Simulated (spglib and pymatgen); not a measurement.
Dy(GePd)₂ in I4/mmm

Space group I4/mmm (No. 139); a = b = 4.225 Å, c = 10.151 Å, α = β = γ = 90.00°

```csv
atom,site,symmetry,x,y,z
Dy,2a,4/mmm,0.0000,0.0000,0.0000
Ge,4e,4mm,0.0000,0.0000,0.3813
Pd,4d,-4m2,0.0000,0.5000,0.2500
```

Task: What layers does a cut along (001) meet, and what is the surface unit cell?

Result: Surface mesh 4.225 Å × 4.225 Å, angle 90.0°, area 17.85 Å². The stacking repeats (up to a lateral shift) every 5.075 Å. Layers (atoms within 0.1 Å grouped), per mesh:

```json
[
 {"layer": "1", "height (Å)": "0.00", "atoms": "Ge", "gap to next (Å)": "1.20"},
 {"layer": "2", "height (Å)": "1.20", "atoms": "Dy", "gap to next (Å)": "1.20"},
 {"layer": "3", "height (Å)": "2.41", "atoms": "Ge", "gap to next (Å)": "1.33"},
 {"layer": "4", "height (Å)": "3.74", "atoms": "Pd2", "gap to next (Å)": "1.33"}
]
```

The structure is the DFT-relaxed one (GGA, GGA+U or r2SCAN) of Materials Project entry mp-22180. Worked out with spglib and pymatgen to 0.01 Å.
